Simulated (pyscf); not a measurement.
This saddle point was located with ωB97X-D3(BJ)/def2-SVP in PySCF.

```xyz
15

Si    -1.6097     1.0781    -0.0594
O     -0.4046    -0.4763    -0.0805
Si    -0.1146    -1.5883    -1.2754
H     -1.3948     1.2574    -1.5293
H     -2.7470     0.2104     0.3475
H     -2.1379     2.4579     0.2981
H      0.6450    -2.7414    -0.7121
H     -1.4140    -2.0729    -1.8258
H      0.6840    -0.9996    -2.3941
C      0.4949     2.5376     1.3636
O     -0.2073     1.3324     1.1163
H      1.2650     2.7103     0.5940
H      0.9670     2.4838     2.3555
H     -0.2274     3.3672     1.3464
H      0.1793     0.3605     0.7036
```

Surface: singlet, charge 0. Lowest wavenumbers (cm⁻¹): 834i, 36, 56, 86, 119.

Q: Name the species on either side of this saddle.

A: `[SiH3][O][SiH3]` + `[CH3][OH]` ⇌ `[CH3][O][SiH3]` + `[OH][SiH3]`, a four-centre exchange read from left to right: O–Si, H–O broken and O–Si, H–O formed. At ωB97M-D3(BJ)/def2-TZVP it lies +97.8 kJ/mol from the left side and +82.4 kJ/mol from the right (each side as separated species at their lowest minima found). On the reactant side the descent ends in a complex (not fully relaxed), 19.0 kJ/mol under the separated species and 117.0 kJ/mol under the saddle at ωB97X-D3(BJ)/def2-TZVP. On the product side the descent ends in a complex (not fully relaxed), 28.1 kJ/mol under the separated species and 107.8 kJ/mol under the saddle at ωB97X-D3(BJ)/def2-TZVP. H₃C–O–SiH₃ lies 99.2 kJ/mol over its isomer H₃C–SiH₂–OH (electronic energy, ωB97M-D3(BJ)/def2-TZVP). This is the saddle that the search found; another between the same sides may lie lower.
